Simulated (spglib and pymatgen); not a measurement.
```cif
data_C14Er10Re4
_chemical_formula_sum 'Er10 Re4 C14'
_space_group_name_H-M_alt 'Cmmm'
_space_group_IT_number 65
_space_group_name_Hall '-C 2 2'
_cell_length_a 7.92703
_cell_length_b 14.40507
_cell_length_c 3.37775
_cell_angle_alpha 90.000
_cell_angle_beta 90.000
_cell_angle_gamma 90.000
loop_
_atom_site_label
_atom_site_type_symbol
_atom_site_symmetry_multiplicity
_atom_site_Wyckoff_symbol
_atom_site_fract_x
_atom_site_fract_y
_atom_site_fract_z
_atom_site_occupancy
Er1 Er 2 b 0.00000 0.50000 0.00000 1
Er2 Er 8 q 0.20575 0.12971 0.50000 1
Re1 Re 4 i 0.00000 0.28485 0.00000 1
C1 C 4 j 0.50000 0.12476 0.50000 1
C2 C 2 a 0.00000 0.00000 0.00000 1
C3 C 4 g 0.17028 0.00000 0.00000 1
C4 C 4 e 0.25000 0.25000 0.00000 1
```

Question: Do the factor-group analysis of the Γ-point phonons.

Answer: Point group mmm, 14 atoms in the primitive cell, 42 modes. Γ = 5Ag + 5B1g + 2B2g + 3B3g + 2Au + 7B1u + 9B2u + 9B3u. Acoustic: B1u + B2u + B3u. IR active: 6B1u + 8B2u + 8B3u. Raman active: 5Ag + 5B1g + 2B2g + 3B3g. Silent: 2Au. (Labels as in phonopy's character tables, standard setting.)

Question: Can this crystal be polar, piezoelectric or chiral, and how many independent tensor components has it?

Answer: 
```
Quantity                                                                                Value
------------------------  -------------------------------------------------------------------
Point group                                                                               mmm
Centre of inversion                                                                       yes
Chiral (Sohncke) group                                                                     no
Spontaneous polarisation                                                            forbidden
Dielectric tensor                                       3 independent; non-zero ε11, ε22, ε33
Piezoelectric tensor                                                                 all zero
Elastic tensor            9 independent; non-zero C11, C12, C13, C22, C23, C33, C44, C55, C66
```

(Cartesian frame: a along x, b in the xy plane; Voigt indices.)

The structure is the DFT-relaxed one (GGA, GGA+U or r2SCAN) of Materials Project entry mp-1213155. (spglib and pymatgen; tolerance 0.01 Å.)
